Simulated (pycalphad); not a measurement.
CALPHAD calculation (pycalphad, COST 507 light-alloy database (1999)), 1 atm. No gas phase is included, though pure Al would boil below 2577 °C. These are 1990s assessments: newer ones move some temperatures and phases. Amounts are mole fractions of atoms. Diffusion is slow at the low end, where real alloys seldom reach equilibrium.

Q: Give the equilibrium state of Ta-2.18Al (wt.%) at 677 °C.

A: bcc, fraction 0.535, with 0.17 Al wt.%; SIGMA, fraction 0.465, with 5.1 Al wt.%.

Q: Give the equilibrium state of Ta-2.18Al (wt.%) at 2577 °C.

A: 
```
T = 2850.00 K, P = 101325 Pa, N = 1 mol of atoms
G = -230459 J/mol, H = 83577 J/mol, S = 110.19 J/(mol K)  (SER reference)
chemical potentials (J/mol): Ta -224848, Al -268005
phase             fraction      x(Ta)      x(Al)
LIQUID              0.5514     0.7890     0.2110
BCC_A2              0.4486     0.9695     0.0305
```

Database names, with the compositions (at.%) that they take in these runs: SIGMA: Ta 72 Al 27. BCC_A2 is bcc.
